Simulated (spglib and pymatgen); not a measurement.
# HfAlNi in P-62m

Space group P-62m (No. 189); a = b = 6.843 Å, c = 3.408 Å, α = β = 90.00°, γ = 120.00°

| atom | site | symmetry | x | y | z |
|---|---|---|---|---|---|
| Hf | 3g | m2m | 0.4093 | 0.4093 | 0.5000 |
| Al | 3f | m2m | 0.0000 | 0.2501 | 0.0000 |
| Ni | 2c | -6.. | 0.3333 | 0.6667 | 0.0000 |
| Ni | 1b | -62m | 0.0000 | 0.0000 | 0.5000 |

List all atoms of the conventional cell.

9 atoms, in fractional coordinates:

| atom | x | y | z |
|---|---|---|---|
| Hf | 0.0000 | 0.5907 | 0.5000 |
| Hf | 0.4093 | 0.4093 | 0.5000 |
| Hf | 0.5907 | 0.0000 | 0.5000 |
| Al | 0.0000 | 0.2500 | 0.0000 |
| Al | 0.2500 | 0.0000 | 0.0000 |
| Al | 0.7500 | 0.7500 | 0.0000 |
| Ni | 0.3333 | 0.6667 | 0.0000 |
| Ni | 0.6667 | 0.3333 | 0.0000 |
| Ni | 0.0000 | 0.0000 | 0.5000 |

Coordinates from mp-1078767 of the Materials Project (computed, not measured). By spglib and pymatgen, symprec 0.01 Å.
